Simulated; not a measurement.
DFT, PBE, plane waves, the program's default PAW files: MgSe2, atoms displaced (from the phase in space group 205, mp-1103590) (Mg4Se8), 12 atoms. Basis and mesh were picked for this test and aren't claimed converged.

| Property | Result |
|---|---|
| cell | 6.46, 6.46, 6.46 Å; 90, 90, 90° |
| distance to the nearest atom | 2.29 to 2.71 Å |
| task | single point |
| k mesh | 4×4×4 |
| hamiltonian.xc | pbe |
| kind of files | paw |
| scf.occupations.method | fermi_dirac |
| scf.occupations.width | 0.05 eV |
| output.forces | true |
| binding of workers (--pin) | off |
| k-point pools (--kpoint-pools) | 1 |
| memory maximum (--max-ram) | 8GiB |
| accuracy | medium (default) |
| basis.precision | auto (default) |
| basis.xc_grid | 2 (default) |
| scf.mixing.algorithm | auto (default) |
| scf.mixing.preconditioner | auto (default) |
| scf.convergence.dr2_threshold | 2.69586e-07 (default) |
| scf.lower_state_search | light (default) |
| k-points after symmetry | 36 |
| bands at the start | 96 |
| electrons | 168 |
| plane waves at Γ | 5257 |
| cutoff (eV) | 420 |
| FFT grid | 45×45×45 |
| symmetry operations | 1 |

One run each.

All on 4 threads. Base settings, kept where nothing else is said: scf.eigensolver.kind = auto (default), scf.eigensolver.mixed_precision = false (default), scf.eigensolver.cushion = auto (default), scf.eigensolver.full_accuracy = false (default), scf.algorithm = auto (default) (scf.eigensolver.max_subspace_factor, scf.eigensolver.real_solve not set). The settings tried:
- scf.eigensolver.kind = davidson
- scf.eigensolver.mixed_precision = true
- scf.eigensolver.real_solve = false
- scf.algorithm = density_mixing
- scf.eigensolver.kind = davidson, scf.eigensolver.mixed_precision = true
- scf.eigensolver.full_accuracy = true
- the base settings
- scf.eigensolver.kind = davidson, scf.eigensolver.cushion = true
- scf.eigensolver.kind = davidson, scf.eigensolver.max_subspace_factor = 6
- scf.algorithm = direct_min
- scf.eigensolver.kind = davidson, scf.eigensolver.max_subspace_factor = 2

### Question
Name the extremes by applications of H to a band: fewest, most, and any that don't converge.

### Answer
Fewest applications of H to a band, with those close behind: scf.eigensolver.real_solve = false (56100); the base settings (56187); scf.algorithm = density_mixing (56187). Most among those that reach the base run's result: scf.algorithm = direct_min (161520). All converged.

| setting | applications of H to a band | SCF iterations (all cycles of the run, searches included) | end |
|---|---|---|---|
| scf.eigensolver.real_solve = false | 56100 | 7 | converged |
| the base settings | 56187 | 7 | converged |
| scf.algorithm = density_mixing | 56187 | 7 | converged |
| scf.eigensolver.kind = davidson, scf.eigensolver.mixed_precision = true | 71487 | 6 | converged |
| scf.eigensolver.mixed_precision = true | 71487 | 6 | converged |
| scf.eigensolver.kind = davidson | 73946 | 6 | converged |
| scf.eigensolver.kind = davidson, scf.eigensolver.max_subspace_factor = 6 | 73946 | 6 | converged |
| scf.eigensolver.kind = davidson, scf.eigensolver.cushion = true | 79949 | 6 | converged |
| scf.eigensolver.kind = davidson, scf.eigensolver.max_subspace_factor = 2 | 93176 | 7 | converged |
| scf.eigensolver.full_accuracy = true | 108615 | 6 | converged |
| scf.algorithm = direct_min | 161520 | 5 | converged |

An iteration's cost differs between solvers, so these counts don't give the time.

Keys are those of the program.
